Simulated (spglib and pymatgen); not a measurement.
```yaml
crystal:
  lattice:
    - [3.97981, 0.00000, 0.00000]
    - [-1.98991, 3.44662, 0.00000]
    - [0.00000, 0.00000, 5.02388]
  atoms:
    - { symbol: Ni, position: [0.66667, 0.33333, 0.25000] }
    - { symbol: Ni, position: [0.33333, 0.66667, 0.75000] }
    - { symbol: Ni, position: [0.00000, 0.00000, 0.00000] }
    - { symbol: Ni, position: [0.00000, 0.00000, 0.50000] }
    - { symbol: Ge, position: [0.66667, 0.33333, 0.75000] }
    - { symbol: Ge, position: [0.33333, 0.66667, 0.25000] }
```

Task: Compute the reciprocal basis b1, b2, b3 (a_i·b_j = 2π δ_ij).

Result: rows in 1/Å:
```
1.5788  0.9115  0.0000
0.0000  1.8230  0.0000
0.0000  0.0000  1.2507
```

Zone volume 3.600 Å⁻³.

Task: Reduce the Γ-centred 7×7×5 Monkhorst–Pack mesh by symmetry and time reversal: how many points are left?

Result: 24 of 245.

The structure is the DFT-relaxed one (GGA, GGA+U or r2SCAN) of Materials Project entry mp-1594. By spglib and pymatgen, symprec 0.01 Å.
